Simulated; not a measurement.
Worked example: self-consistent single point of AlP (P6_3mc, 4 atoms in the cell) in the unnamed code.

Computed with HSE06, default PAW files made with PBE (plane waves; the unnamed code).

```
CELL_PARAMETERS angstrom
      3.86348     0.00000     0.00000
     -1.93174     3.34587     0.00000
      0.00000     0.00000     6.34144
ATOMIC_POSITIONS crystal
  Al 0.33333 0.66667 0.00007
  Al 0.66667 0.33333 0.50007
  P  0.33333 0.66667 0.37493
  P  0.66667 0.33333 0.87493
```

Reference input (self-consistent single point, DFT, HSE06, plane waves, default PAW files made with PBE): basis.ecutwfc = 420 eV; kpoints.mp_grid.grid = 8 8 4; hamiltonian.xc = hse06; hamiltonian.pseudopotentials = {kind: paw} (the program's default PAW files); scf.occupations.method = gaussian; scf.occupations.width = 0.05 eV. This run's input differs from it in these lines:

Input for the unnamed code:
```diff
@@ -13,3 +13,3 @@
 kpoints:
-  mp_grid: { grid: [8, 8, 4] }
+  mp_grid: { grid: [7, 7, 4] }
 hamiltonian:
```

Output (repeated stretches shortened):

```
   [... inner SCF lines left out ...]
SCF 1 stopped early in 2 iterations: F = -2588.849498 eV  dr2 = 5.75e-5
Functional: x = pbe(κ = 0.804, μ = 0.2195149727645171) + 0.25 (exact − pbe) at short range (hse, ω = 0.20786987370883472 Å⁻¹), c = pbe(β = 0.06672455060314922); HSE06 as pw.x's `hse` composes it (authors' and Libxc's form: `xc: wpbeh`)
Exchange kernel: α = 0.2500, screened, ω = 0.2079 Å⁻¹, Wigner–Seitz truncation, v(0) = 1046.8887 eV·Å³, q-mesh 7×7×4, nearest image of the exchange supercell L = 25.37 Å, pair-density grid 18×18×30, without the augmentation charges, whose exchange [...]
SCF 2 stopped early in 6 iterations: F = -2590.874961 eV  dr2 = 2.74e-7
hybrid outer 1: dexx = +5.573e-3 eV, tail = 2.94e-6 eV
Exchange kernel: α = 0.2500, screened, ω = 0.2079 Å⁻¹, Wigner–Seitz truncation, v(0) = 1046.8887 eV·Å³, q-mesh 7×7×4, nearest image of the exchange supercell L = 25.37 Å, pair-density grid 18×18×30, without the augmentation charges, whose exchange [...]
SCF 3 converged in 4 iterations: F = -2590.874985 eV  dr2 = 9.46e-11
hybrid outer 2: dexx = +1.391e-7 eV, tail = 7.54e-10 eV, Δε = 8.38e-4 eV (about 1.34e-5 eV left of the loop's levels), ΔF = 6.19e-5 eV/Å (tail 2.86e-5)
hybrid SCF converged: 2 outer / 10 inner (+2 warm-up), last move |dexx| = 1.39e-7 eV, tail = 7.54e-10 eV
Stability not checked (fock_operator)
Free energy (F): -2590.874985 eV
Frozen-core exchange: fock
Internal energy: -2590.874985 eV  (E = F + TS)
E sigma→0 (E₀):  -2590.874985 eV
Fermi energy:    5.987236 eV
--- Forces (eV/Å), atoms counted from 1 ---
  atom   1  Al     0.00000000    -0.00000000    -0.00379920
  atom   2  Al     0.00000000    -0.00000000    -0.00379920
  atom   3  P      0.00000000     0.00000000     0.00380601
  atom   4  P      0.00000000     0.00000000     0.00380601
--- Stress (GPa, compression-positive) ---
        0.158444      -0.000000      -0.000000
        0.000000       0.158444       0.000000
       -0.000000       0.000000       0.142233
  P = ⅓ Tr σ = 0.1530 GPa (1.530 kbar)
  The stress holds the Pulay correction. Without it, at fixed plane waves, as pw.x and ABINIT print it: P = 0.1206 GPa
```

The run converged, with 12 iterations in all over 3 SCF loops. Against the reference run the free energy stays essentially unchanged (within 1 meV/atom), the pressure stays at 0.15 GPa, the largest force moves little (0.003 to 0.004 eV/Å) and the gap on the mesh goes from 2.662 to 2.731 eV.

The starting cell comes from a database of computed structures (which also holds hypothetical and non-ambient phases and stackings), without a prior relaxation at this level. The unnamed code's pressure includes its estimate of the finite-basis (Pulay) stress. Another mesh or the band path of this cell gives a smaller gap, so this value is not converged in the mesh.

Cost on one core of a shared machine: roughly 80 s.
